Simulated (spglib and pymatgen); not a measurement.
# Ti₂H₃ structure problem

The cell below is in an arbitrary setting: basis, origin, orientation and order of atoms are not standard.

```cif
data_H6Ti4
_chemical_formula_sum 'H6 Ti4'
_space_group_name_H-M_alt 'P 1'
_space_group_IT_number 1
_cell_length_a 6.17223
_cell_length_b 7.54697
_cell_length_c 6.14172
_cell_angle_alpha 144.469
_cell_angle_beta 119.837
_cell_angle_gamma 90.462
loop_
_space_group_symop_operation_xyz
  'x, y, z'
loop_
_atom_site_label
_atom_site_type_symbol
_atom_site_fract_x
_atom_site_fract_y
_atom_site_fract_z
_atom_site_occupancy
H1 H 0.69823 0.25850 0.33869 1
H2 H 0.69823 0.75850 0.83869 1
H3 H 0.19823 0.75850 0.33869 1
H4 H 0.19823 0.25850 0.83869 1
H5 H 0.69823 0.25850 0.83869 1
H6 H 0.69823 0.75850 0.33869 1
Ti1 Ti 0.19823 0.50850 0.35059 1
Ti2 Ti 0.67443 0.48470 0.80299 1
Ti3 Ti 0.19823 0.50850 0.82679 1
Ti4 Ti 0.72203 0.53230 0.37439 1
```

Q: Determine the space group and list the independent atoms.

A: Tetragonal, point group 4/mmm, Pearson symbol tP10; the primitive cell holds 10 atoms. Sites, in one of the equivalent choices of origin:

Space group P4₂/mcm (No. 132); a = 4.3429 Å, b = 4.3429 Å, c = 4.3859 Å, α = 90.00°, β = 90.00°, γ = 90.00°

| atom | site | symmetry | x | y | z |
|---|---|---|---|---|---|
| Ti | 4j | m.2m | 0.2619 | 0.2619 | 0.5000 |
| H | 4e | 222. | 0.0000 | 0.5000 | 0.2500 |
| H | 2b | -42m | 0.0000 | 0.0000 | 0.2500 |

Structure: Materials Project mp-1079127, relaxed with DFT. Analysis: spglib and pymatgen, 0.01 Å.
